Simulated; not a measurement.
## TaGe in Pm-3m

Space group Pm-3m (No. 221); a = 3.220 Å, b = 3.220 Å, c = 3.220 Å, α = 90.00°, β = 90.00°, γ = 90.00°

```tsv
atom	site	symmetry	x	y	z
Ta	1a	m-3m	0.0000	0.0000	0.0000
Ge	1b	m-3m	0.5000	0.5000	0.5000
```

The cell is strained by -3 % along [111]; perpendicular directions and fractional coordinates are kept.

Problem. What space group results, and how do the sites split?

Solution. Trigonal, point group -3m (order 12, from 48), Pearson symbol hR2. Geometry alone; nothing is said of energy. Sites in one of the equivalent settings:

Space group R-3m, hexagonal axes (No. 166); a = 4.5535 Å, b = 4.5535 Å, c = 5.4096 Å, α = 90.00°, β = 90.00°, γ = 120.00°

```json
[
 {"atom": "Ta", "site": "3a", "symmetry": "-3m", "x": "0.0000", "y": "0.0000", "z": "0.0000"},
 {"atom": "Ge", "site": "3b", "symmetry": "-3m", "x": "0.0000", "y": "0.0000", "z": "0.5000"}
]
```

Cell and atoms are relaxed ones (PBE, not spin-polarised, no dispersion term). These elements were put into this structure type; it need not be a real phase. Worked out with spglib and pymatgen to 0.01 Å.
